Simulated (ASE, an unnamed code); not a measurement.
## C(111) slab, H on the bottom face (99 atoms): support functions against a reference

Aim: test how closely localised support functions follow the reference on C(111) slab, H on the bottom face (99 atoms), and at what cost. A setting counts as converged where the r.m.s. difference of forces stays under 1 % of the r.m.s. force.

Calculated with the unnamed code; Kohn-Sham DFT, PBEsol, PAW (set soft_2), plane waves.

## (1) Starting point

The cell holds 99 atoms: 90 C and 9 H. Cell: a = 7.567 Å, b = 7.567 Å, c = 21.842 Å, α = 90.0°, β = 90.0°, γ = 120.0°. It derives from C (diamond-structure). Diamond-structure C (a = 3.567 Å), (111) slab of 10 atomic planes, 3 x 3 surface cells, H on the broken bonds of the bottom face, 12 Å of vacuum; displaced by a Gaussian of 0.02 Å. Regions: slab, 90 atoms (90 C); hydrogen, 9 atoms (9 H). Vacuum lies along c.

What the set-up can't give: Beside vacuum, support functions can miss their usual error bounds without a warning. The main run has no spin polarisation, so any moments at edges, vacancies or dangling bonds can't form in it. The electron count is odd and the run has no spin polarisation, so levels at the top are partly filled by construction. Only the Γ point is sampled, in a cell whose shortest periodic width is 7 Å.

## (2) Plane-wave single point

The first run fixes the reference, at a cutoff of 420 eV.

The input, input.yaml:

```yaml
crystal:
  lattice:
    - [7.56675, 0.0, 0.0]
    - [-3.78337, 6.553, 0.0]
    - [0.0, 0.0, 21.84249]
  atoms:
    - { symbol: C, position: [0.44636, 0.89411, 0.34786] }
    - { symbol: C, position: [0.33013, 0.99984, 0.32526] }
    - { symbol: C, position: [0.22441, 0.78093, 0.4422] }
    - { symbol: C, position: [0.44432, 0.89064, 0.41854] }
    - { symbol: C, position: [0.33256, 0.00113, 0.53739] }
    - { symbol: C, position: [0.22723, 0.78237, 0.51382] }
    - { symbol: C, position: [0.44776, 0.89072, 0.63183] }
    - { symbol: C, position: [0.32868, 0.99877, 0.60903] }
    - { symbol: C, position: [0.22606, 0.7832, 0.72543] }
    - { symbol: C, position: [0.44608, 0.89189, 0.7025] }
    - { symbol: C, position: [0.44464, 0.55423, 0.34876] }
    - { symbol: C, position: [0.33867, 0.66938, 0.3247] }
    - { symbol: C, position: [0.21869, 0.44223, 0.44237] }
    - { symbol: C, position: [0.44484, 0.5547, 0.41883] }
    - { symbol: C, position: [0.33476, 0.66848, 0.53662] }
    - { symbol: C, position: [0.22484, 0.44628, 0.51254] }
    - { symbol: C, position: [0.44485, 0.5553, 0.63131] }
    - { symbol: C, position: [0.32975, 0.66368, 0.60788] }
    - { symbol: C, position: [0.22075, 0.44885, 0.72473] }
    - { symbol: C, position: [0.44584, 0.55789, 0.70036] }
    - { symbol: C, position: [0.78039, 0.88816, 0.34731] }
    - { symbol: C, position: [0.66348, 0.00142, 0.3274] }
    - { symbol: C, position: [0.55364, 0.7803, 0.44298] }
    - { symbol: C, position: [0.77693, 0.88879, 0.41891] }
    - { symbol: C, position: [0.66302, 0.00181, 0.53689] }
    - { symbol: C, position: [0.54887, 0.77567, 0.51339] }
    - { symbol: C, position: [0.7724, 0.89003, 0.63061] }
    - { symbol: C, position: [0.66815, 0.99552, 0.60689] }
    - { symbol: C, position: [0.55653, 0.7772, 0.72523] }
    - { symbol: C, position: [0.77624, 0.8802, 0.7012] }
    - { symbol: C, position: [0.44563, 0.21985, 0.34777] }
    - { symbol: C, position: [0.33358, 0.33958, 0.32365] }
    - { symbol: C, position: [0.223, 0.11315, 0.44219] }
    - { symbol: C, position: [0.44673, 0.21796, 0.41862] }
    - { symbol: C, position: [0.33224, 0.33466, 0.53567] }
    - { symbol: C, position: [0.22743, 0.11351, 0.51528] }
    - { symbol: C, position: [0.44381, 0.22334, 0.63185] }
    - { symbol: C, position: [0.33205, 0.32795, 0.60958] }
    - { symbol: C, position: [0.22297, 0.11128, 0.72649] }
    - { symbol: C, position: [0.44586, 0.22135, 0.70209] }
    - { symbol: C, position: [0.78342, 0.55937, 0.34943] }
    - { symbol: C, position: [0.66403, 0.66589, 0.3252] }
    - { symbol: C, position: [0.55474, 0.4441, 0.44093] }
    - { symbol: C, position: [0.7801, 0.55374, 0.4203] }
    - { symbol: C, position: [0.66503, 0.66451, 0.53671] }
    - { symbol: C, position: [0.5541, 0.44323, 0.51278] }
    - { symbol: C, position: [0.77655, 0.55475, 0.63046] }
    - { symbol: C, position: [0.66724, 0.66897, 0.60787] }
    - { symbol: C, position: [0.55547, 0.4468, 0.72633] }
    - { symbol: C, position: [0.77812, 0.55606, 0.70132] }
    - { symbol: C, position: [0.11189, 0.88858, 0.346] }
    - { symbol: C, position: [0.00505, 0.00088, 0.32594] }
    - { symbol: C, position: [0.88435, 0.77757, 0.44388] }
    - { symbol: C, position: [0.1112, 0.89286, 0.41896] }
    - { symbol: C, position: [0.00195, 0.99194, 0.53781] }
    - { symbol: C, position: [0.88514, 0.77394, 0.51408] }
    - { symbol: C, position: [0.10789, 0.8881, 0.63286] }
    - { symbol: C, position: [0.99897, 0.00741, 0.60914] }
    - { symbol: C, position: [0.88687, 0.77567, 0.72566] }
    - { symbol: C, position: [0.11554, 0.89469, 0.70121] }
    - { symbol: C, position: [0.77993, 0.22756, 0.34837] }
    - { symbol: C, position: [0.67311, 0.34055, 0.32437] }
    - { symbol: C, position: [0.55549, 0.10907, 0.44336] }
    - { symbol: C, position: [0.77756, 0.22377, 0.41719] }
    - { symbol: C, position: [0.66593, 0.33318, 0.53567] }
    - { symbol: C, position: [0.55721, 0.11034, 0.51542] }
    - { symbol: C, position: [0.77334, 0.2197, 0.63108] }
    - { symbol: C, position: [0.66606, 0.33079, 0.60726] }
    - { symbol: C, position: [0.55541, 0.10639, 0.72481] }
    - { symbol: C, position: [0.77829, 0.22406, 0.70324] }
    - { symbol: C, position: [0.11131, 0.5541, 0.34546] }
    - { symbol: C, position: [3.0e-05, 0.66876, 0.32568] }
    - { symbol: C, position: [0.89034, 0.44467, 0.44275] }
    - { symbol: C, position: [0.11092, 0.55539, 0.41908] }
    - { symbol: C, position: [0.00734, 0.67286, 0.5373] }
    - { symbol: C, position: [0.89169, 0.44553, 0.51404] }
    - { symbol: C, position: [0.10897, 0.55601, 0.63011] }
    - { symbol: C, position: [0.0026, 0.66572, 0.6074] }
    [... 15 atom lines left out ...]
    - { symbol: H, position: [0.3329, 0.33095, 0.27559] }
    - { symbol: H, position: [0.66403, 0.66404, 0.27438] }
    - { symbol: H, position: [0.00269, 0.00272, 0.275] }
    - { symbol: H, position: [0.6698, 0.33462, 0.27428] }
    - { symbol: H, position: [0.99595, 0.66303, 0.27675] }
    - { symbol: H, position: [0.00341, 0.33123, 0.2764] }
kpoints:
  mp_grid: { grid: [1, 1, 1] }
hamiltonian:
  xc: pbesol
scf:
  occupations: { method: gaussian, width: 0.05 }
output:
  forces: true
  populations: true
  dos:
    method: { smearing: { sigma: 0.1 } }
    de: 0.1
    projected:
      site_lists: { C: [C], H: [H], hydrogen: [90, 91, 92, 93, 94, 95, 96, 97, 98] }
  eigenvalues: true
  write_density: true
  write_potential: true
  volumetric_format: npy
```

Run with:

```
$ dft run input.yaml --threads 8 --pin off --max-ram 15872MiB --backend cpu --events-out ev --progress --plain --runs-dir out
```

Numbers of over 12 decimals in the logs are rounded to 6 here.

Log:

```text
Engine: dft, x86_64-unknown-linux-gnu
Pseudopotentials: kind: paw
Pseudopotential: C, paw, valence charge 4, recommended cutoff 420 eV (normal), C.paw
Pseudopotential: H, paw, valence charge 1, recommended cutoff 420 eV (normal), H.paw
[... 3 lines on functional and potentials left out ...]
Crystal: 99 atoms, lattice volume = 1083.058 Å³
Basis set: ecut = 420 eV, 21193 PW (Γ), exchange–correlation on 108×108×300 points (8 copies of the dense FFT grid, shifted against one another)
Bands: 284, of which v1, the nominal top of the filled ones, is band 185 counted from 1 (184 counted from 0)
Symmetry: 1 space group operations
Space group: P1 (ITA 1), of the structure as read, at distance tolerance 1.0e-4 Å
k-points: 1
[... 6 lines on functional and potentials left out ...]
Initial density: superposition of atomic densities (neutral atoms: chi_scale 0, normalization atom), corrected by the library's trained network
Initial wavefunctions: pseudopotential atomic-orbital guess
Functional: x = pbesol(κ = 0.804, μ = 0.123457), c = pbesol(β = 0.046)
SCF iter   1: F=—  HF=-22306.399341 eV  |F-HF|=—  |Δ(HF+E_count)|=         —  Δρ=2.89e-2  dr2=1.29e2  ethr=1.77e-3  ⟨swp⟩=7.0  Hψ=1469  notcnv=0  defer=81
preconditioner: auto → LDOS  [insulator: Δε(μ)=0.058 eV  Ē_g=15.772 eV  σ=0.050 eV  W_gap=0.53  n_scr=224 (ndim 8)  ℏωp=21.7 eV  f_vac=0.438  D(μ)=57.15/eV (n_scr^D=560)  ε∞_Penn≈2.9  β→1.0]
SCF iter   2: F=—  HF=-22304.843943 eV  |F-HF|=—  |Δ(HF+E_count)|=    1.56e0  Δρ=2.16e-2  dr2=1.02e1  ethr=1.77e-3  ⟨swp⟩=3.0  Hψ=420  notcnv=0  defer=88
SCF iter   3: F=—  HF=-22304.717269 eV  |F-HF|=—  |Δ(HF+E_count)|=   1.27e-1  Δρ=1.06e-2  dr2=3.18e0  ethr=1.77e-3  ⟨swp⟩=3.0  Hψ=420  notcnv=0  defer=88
SCF iter   4: F=—  HF=-22304.421433 eV  |F-HF|=—  |Δ(HF+E_count)|=   2.96e-1  Δρ=7.22e-3  dr2=1.56e0  ethr=8.63e-4  ⟨swp⟩=3.0  Hψ=350  notcnv=0  defer=88
SCF iter   5: F=—  HF=-22304.365571 eV  |F-HF|=—  |Δ(HF+E_count)|=   5.59e-2  Δρ=5.78e-3  dr2=1.03e0  ethr=4.22e-4  ⟨swp⟩=4.0  Hψ=337  notcnv=0  defer=87
SCF iter   6: F=—  HF=-22304.343632 eV  |F-HF|=—  |Δ(HF+E_count)|=   2.19e-2  Δρ=4.51e-3  dr2=7.29e-1  ethr=2.78e-4  ⟨swp⟩=2.0  Hψ=256  notcnv=0  defer=87
SCF iter   7: F=—  HF=-22304.331032 eV  |F-HF|=—  |Δ(HF+E_count)|=   1.26e-2  Δρ=3.96e-3  dr2=6.15e-1  ethr=1.98e-4  ⟨swp⟩=2.0  Hψ=206  notcnv=0  defer=87
SCF iter   8: F=—  HF=-22304.306828 eV  |F-HF|=—  |Δ(HF+E_count)|=   2.42e-2  Δρ=3.01e-3  dr2=4.16e-1  ethr=1.67e-4  ⟨swp⟩=3.0  Hψ=206  notcnv=0  defer=87
SCF iter   9: F=—  HF=-22304.275799 eV  |F-HF|=—  |Δ(HF+E_count)|=   3.10e-2  Δρ=2.22e-3  dr2=2.08e-1  ethr=1.13e-4  ⟨swp⟩=3.0  Hψ=350  notcnv=0  defer=87
SCF iter  10: F=—  HF=-22304.256452 eV  |F-HF|=—  |Δ(HF+E_count)|=   1.93e-2  Δρ=1.64e-3  dr2=9.22e-2  ethr=5.63e-5  ⟨swp⟩=2.0  Hψ=501  notcnv=0  defer=88
[...]
SCF iter  23: F=—  HF=-22304.249748 eV  |F-HF|=—  |Δ(HF+E_count)|=   6.75e-6  Δρ=2.38e-5  dr2=9.68e-6  ethr=6.67e-9  ⟨swp⟩=2.0  Hψ=281  notcnv=0  defer=88
SCF iter  24: F=—  HF=-22304.249751 eV  |F-HF|=—  |Δ(HF+E_count)|=   2.18e-6  Δρ=1.71e-5  dr2=5.17e-6  ethr=2.62e-9  ⟨swp⟩=2.0  Hψ=248  notcnv=0  defer=88
SCF iter  25: F=—  HF=-22304.249751 eV  |F-HF|=—  |Δ(HF+E_count)|=   2.50e-7  Δρ=1.38e-5  dr2=3.44e-6  ethr=1.40e-9  ⟨swp⟩=2.0  Hψ=294  notcnv=0  defer=88
SCF iter  26: F=—  HF=-22304.249751 eV  |F-HF|=—  |Δ(HF+E_count)|=   4.52e-7  Δρ=1.06e-5  dr2=2.23e-6  ethr=9.33e-10  ⟨swp⟩=2.0  Hψ=244  notcnv=0  defer=88
SCF iter  27: F=—  HF=-22304.249751 eV  |F-HF|=—  |Δ(HF+E_count)|=   1.38e-7  Δρ=7.51e-6  dr2=1.31e-6  ethr=6.04e-10  ⟨swp⟩=2.0  Hψ=302  notcnv=0  defer=88
SCF iter  28: F=—  HF=-22304.249752 eV  |F-HF|=—  |Δ(HF+E_count)|=   2.21e-7  Δρ=6.09e-6  dr2=9.13e-7  ethr=3.55e-10  ⟨swp⟩=2.0  Hψ=258  notcnv=0  defer=88
SCF iter  29: F=—  HF=-22304.249752 eV  |F-HF|=—  |Δ(HF+E_count)|=   1.17e-7  Δρ=5.15e-6  dr2=6.38e-7  ethr=2.47e-10  ⟨swp⟩=2.0  Hψ=197  notcnv=0  defer=88
SCF iter  30: F=—  HF=-22304.249752 eV  |F-HF|=—  |Δ(HF+E_count)|=   3.92e-8  Δρ=4.15e-6  dr2=3.95e-7  ethr=1.73e-10  ⟨swp⟩=2.0  Hψ=244  notcnv=0  defer=88
SCF iter  31: F=—  HF=-22304.249752 eV  |F-HF|=—  |Δ(HF+E_count)|=   3.41e-8  Δρ=3.29e-6  dr2=2.32e-7  ethr=1.07e-10  ⟨swp⟩=2.0  Hψ=292  notcnv=0  defer=88
SCF iter  32: F=-22304.249752 eV  HF=-22304.249752 eV  |F-HF|=7.09e-8  |Δ(HF+E_count)|=   2.70e-9  Δρ=2.22e-6  dr2=9.21e-8  ethr=2.71e-11  ⟨swp⟩=24.0  Hψ=3544  notcnv=0
SCF 1 converged in 32 iterations: F = -22304.249752 eV  dr2 = 9.21e-8
  greatest PAW one-centre occupation: 0.654 electrons in one spin orbital (limit 2), on the C atom at site 28 (counted from 0), in its partial waves of l = 0
WARN: The output density's exchange-correlation potential varies sharply where the density is thin. Do not read a vacuum level from v_tot or v_xc, or from such a field of the output density. On a cell that repeats whose density bears no net charge and no dipole along the vacuum's axis use v_es (v_loc + v_h of the components); [...]
SCF converged after 32 iterations
Free energy (F): -22304.249752 eV
Harris-Foulkes:  -22304.249752 eV  (|F-HF|=7.09e-8)
Internal energy: -22304.095577 eV  (E = F + TS)
E sigma→0 (E₀):  -22304.172664 eV
Entropy (-TS):   -0.154175 eV (-1.557 meV/atom)
Fermi energy:    4.569459 eV
--- Per-component energies (eV) ---
  E_band       = -1770.644198
  E_kinetic    = 8395.390348
  E_local      = -249471.354648  (includes V_loc(G=0)·N_el)
  E_nonlocal   = 2415.177903
  E_hartree    = 121498.856534
  E_xc         = -4406.287714
  E_vxc        = -5488.647607  (∫ρ·V_xc dr)
  E_paw        = -8586.762320  (= ΣΔE_a)
  E_vpaw       = -618.957305  (= ΣTr[D̂ρ^β])
  E_aug_tail   = -0.011108  (compensation charges beyond the density's cutoff)
  E_ewald      = 107848.996383
  E_core_change = 1.899046  (= ΣΔE_core)
  E_smearing   = -0.154175  (= −TS)
  E_closure    = -0.000000  (closes the sum)
  Σ components = -22304.249752   (vs F -22304.249752, Δ=0.00e0)
--- Forces (eV/Å), atoms counted from 1 ---
  atom   1  C     -0.31852454    -1.37749346    -0.24896405
  atom   2  C      1.26045500     0.45710773     1.17787842
  atom   3  C     -0.54799591    -0.31763810    -0.18376143
  atom   4  C     -0.00188389    -0.25693031     0.66619031
  atom   5  C      1.18683127     0.28288930     0.47059462
  atom   6  C     -0.68226719    -0.41234935    -0.39637963
  atom   7  C     -0.83541819    -1.16576690    -1.56172631
  atom   8  C      1.05096753     0.40339624     0.16560825
  atom   9  C     -0.52406009     0.10541626    -4.09927822
  atom  10  C      0.62090494    -0.82368616     4.40190837
  atom  11  C     -0.38489968     1.09058309    -1.29746624
  atom  12  C     -1.02127473    -0.31032723     0.29130641
  atom  13  C      0.81741326     1.23908425    -0.35791960
  atom  14  C     -0.66766633     0.16720248     0.23181599
[...]
atom  98  H     -0.17815402     0.06289595    -1.48322785
  atom  99  H     -0.02356775    -0.15356083    -2.32703134
  max |Σ_I F_I| component: 2.97e-4 eV/Å
--- Band table (eV) ---
  k-point 0: bands = ["-17.5624", "-16.7349", "-15.5562", "-14.9894", [... 268 levels ...], "12.7037", "12.7437", "12.7530", "12.8216", "12.8419", "12.9059", "12.9250", "12.9744", "13.0453", "13.0606", "13.0918", "13.2053"]
--- Löwdin populations: 99 sites ---
  site symbol       q [e]
     0      C      3.9606
     1      C      4.1480
     2      C      3.9880
[...]
98      H      0.8157
  spilling = 0.004482 (of n_electrons = 369.000000)
```

The job ended after 17 s (8 threads of Intel Xeon Platinum 8259CL at 2.50GHz (Skylake/Cascade Lake), shared host; peak memory 1.3 GiB).

The program notes that the exchange-correlation potential is rough where the density is thin.

Numbers from this run:

* free energy: -22304.2498 eV
* free energy per atom: -225.2955 eV/atom
* SCF cycles: 32
* r.m.s. force component: 1.463 eV/Å
* longest force: 5.932 eV/Å
* Fermi energy: 4.569 eV
* levels partly filled by over 2 per cent: 8
* spilling of the projection: 0.004482

Neighbours are counted within 1.85 Å (C-C), 1.34 Å (C-H).

Length of the force by element and coordination:

| element | coordination | atoms | mean length of the force (eV/Å) | spread | least | most |
| --- | --- | --- | --- | --- | --- | --- |
| C | all | 90 | 2.20 | 1.44 | 0.106 | 5.93 |
| C | 3 | 9 | 4.38 | 0.231 | 3.98 | 4.74 |
| C | 4 | 81 | 1.95 | 1.31 | 0.106 | 5.93 |
| H | all | 9 | 1.09 | 0.740 | 0.0733 | 2.33 |

Löwdin charges by element and coordination (they lack the spilled electrons, 0.017 e an atom on average):

| element | coordination | atoms | mean charge (e) | spread | least | most |
| --- | --- | --- | --- | --- | --- | --- |
| C | all | 90 | 0.002 | 0.0496 | -0.158 | 0.0498 |
| C | 3 | 9 | 0.016 | 0.0149 | -0.0109 | 0.038 |
| C | 4 | 81 | 4.0e-4 | 0.0519 | -0.158 | 0.0498 |
| H | all | 9 | 0.164 | 0.0154 | 0.136 | 0.184 |

By region:

| region | atoms | mean length of the force (eV/Å) |
| --- | --- | --- |
| slab | 90 | 2.20 |
| hydrogen | 9 | 1.08 |

Density of states as counts of states in windows of 1 eV (from the Fermi level), total and the larger projections:

| from (eV) | to (eV) | total | C p | C s |
| --- | --- | --- | --- | --- |
| -10 | -9 | 25.3 | 21.1 | 3.6 |
| -9 | -8 | 29.9 | 24.1 | 4.8 |
| -8 | -7 | 14.7 | 11.2 | 3.3 |
| -7 | -6 | 35.7 | 33.4 | 0.7 |
| -6 | -5 | 31.0 | 29.0 | 0.9 |
| -5 | -4 | 15.8 | 15.1 | 0.3 |
| -4 | -3 | 33.3 | 32.1 | 0.5 |
| -3 | -2 | 16.3 | 15.9 | 0.1 |
| -2 | -1 | 4.0 | 4.0 | 0.0 |
| -1 | 0 | 14.1 | 12.5 | 1.4 |
| 0 | 1 | 7.9 | 6.9 | 0.9 |
| 1 | 2 | 0.0 | 0.0 | 0.0 |
| 2 | 3 | 2.0 | 0.4 | 0.1 |
| 3 | 4 | 12.0 | 5.8 | 4.3 |
| 4 | 5 | 25.4 | 9.3 | 5.2 |

Between -23 and -10 eV lie 150 more states.

The levels nearest the highest filled one (over half full), pooled over k-points and spins:

| level less the highest filled one (eV) | occupation |
| --- | --- |
| -0.469 | 2 |
| -0.0639 | 1.94 |
| -0.0422 | 1.79 |
| -0.0249 | 1.56 |
| -0.0081 | 1.23 |
| 0 | 1.05 |
| 0.0093 | 0.84 |
| 0.0357 | 0.344 |
| 0.0429 | 0.25 |
| 0.237 | 0 |
| 2.18 | 0 |
| 3.48 | 0 |

Planar average of the electrostatic potential energy along the normal, with the Fermi level as zero, after a running mean with a triangular window 4 Å wide at its base:

| height (Å) | potential energy (eV) |
| --- | --- |
| 0.0 | 4.21 |
| 0.6 | 4.02 |
| 1.3 | 3.78 |
| 1.9 | 3.58 |
| 2.5 | 3.39 |
| 3.1 | 3.19 |
| 3.8 | 2.88 |
| 4.4 | 2.35 |
| 5.0 | 1.36 |
| 5.5 | -0.99 |
| 6.3 | -5.59 |
| 6.8 | -9.06 |
| 7.4 | -11.36 |
| 8.0 | -11.97 |
| 8.7 | -12.05 |
| 9.3 | -12.03 |
| 9.9 | -12.05 |
| 10.5 | -12.08 |
| 11.2 | -12.12 |
| 11.8 | -12.13 |
| 12.4 | -12.08 |
| 13.0 | -12.00 |
| 13.7 | -11.84 |
| 14.3 | -11.62 |
| 14.9 | -11.19 |
| 15.4 | -9.97 |
| 16.2 | -5.98 |
| 16.7 | -1.59 |
| 17.3 | 2.38 |
| 17.9 | 4.63 |
| 18.6 | 5.17 |
| 19.2 | 5.06 |
| 19.8 | 4.88 |
| 20.4 | 4.69 |
| 21.1 | 4.45 |
| 21.7 | 4.26 |

Valence density in the ca plane at fractional y = 0.001, with atoms of C and H within 0.2 Å of it. It is the smooth field of the valence electrons, not physical close to the nuclei.

Ten even steps from '0' (0.0 e/Å³) to '9' (1.9 e/Å³), each cell a mean:
```
00000000000000014678851000100126986789620011
00000000000000001124542112321125542356521123
00000000000000000012332235642224321124422256
00000000000000000012332235742223311124422256
00000000000000001124542113321124532346421123
00000000000000013567852001110126876689520011
00000000000000016889962000000026998999520000
00000000000000002457962101110126975578521011
00000000000000000124642123431125532235421235
00000000000000000012442236853224321123322368
00000000000000000012442235642124421124422256
00000000000000001235642112221125753356521122
00000000000000015889951000100026987789620001
00000000000000015999951000000026997899620001
00000000000000001346752112211125764467521122
00000000000000000013442124542124421134422246
00000000000000000012332236852223321123322368
00000000000000000124542124531124532134421245
00000000000000002457852111110126875467521111
00000000000000016999951000000026998899620000
```
Columns run along c (16.0 Å, from fractional 0.00 to 0.73 of the cell), rows up along a (7.6 Å). Atoms in or near the plane, at fractional coordinates: C at (0.33, 0.33), C at (0.54, 0.33), C at (0.61, 0.33), C at (0.33, 0.66), C at (0.54, 0.66), C at (0.61, 0.67), C at (0.33, 0.01), C at (0.54, 0.00), C at (0.61, 0.00), H at (0.28, 0.33), H at (0.27, 0.67), H at (0.28, 0.00).

Electrostatic potential energy in the ca plane at fractional y = 0.001, with atoms of C and H within 0.2 Å of it. With pseudopotentials it is smooth inside the atoms' cores, unlike the true potential.

Ten even steps from '0' (-55 eV) to '9' (9 eV), each cell a mean:
```
99999999999999985651158999999985126510489999
99999999999999999987788998889987778866789998
99999999999999999998888987788887889988889887
99999999999999999998888987788888899988789887
99999999999999999987788988889988778866789988
99999999999999986662158999999985126511589999
99999999999999982340038999999972005400489999
99999999999999997762258999999985127633689999
99999999999999999987778988888987778887889888
99999999999999999998778887778887889988788877
99999999999999999998878887788888889988889887
99999999999999999885578998889987568865789998
99999999999999984440058999999983016510489999
99999999999999984430048999999983005500389999
99999999999999998874478998899986457744789999
99999999999999999998788988788987889988889887
99999999999999999998878887778887889998788877
99999999999999999988788988889988788988889888
99999999999999998862268999999986237743689999
99999999999999982330048999999983005500389999
```
Columns run along c (16.0 Å, from fractional 0.00 to 0.73 of the cell; values clipped at the 3rd and 97th percentile), rows up along a (7.6 Å). Atoms in or near the plane, at fractional coordinates: C at (0.33, 0.33), C at (0.54, 0.33), C at (0.61, 0.33), C at (0.33, 0.66), C at (0.54, 0.66), C at (0.61, 0.67), C at (0.33, 0.01), C at (0.54, 0.00), C at (0.61, 0.00), H at (0.28, 0.33), H at (0.27, 0.67), H at (0.28, 0.00).

Mean Löwdin charges: C +0.00, H +0.16 e (they miss 0.45 % of the electrons, so they add up to more than the cell's charge). Charges this small depend on the projection, at times even in sign. Within 0.4 eV of the Fermi level the largest share is C p (87 % of the projected weight). The potential slopes across the vacuum by 0.33 eV/Å: the slab bears a dipole, and with periodic images along the normal there is no flat vacuum level to read.

(Part 1 of 2 ends here.)

[Logs are printed without paths, hosts, clocks, repeated set-up lines and the standing remarks that a program may print on its own settings, such as how far it seeks lower states.]

[Hosts, paths, dates, database ids (printed as entryN), source tags and the programs' standing remarks are cut or masked in the printed files.]
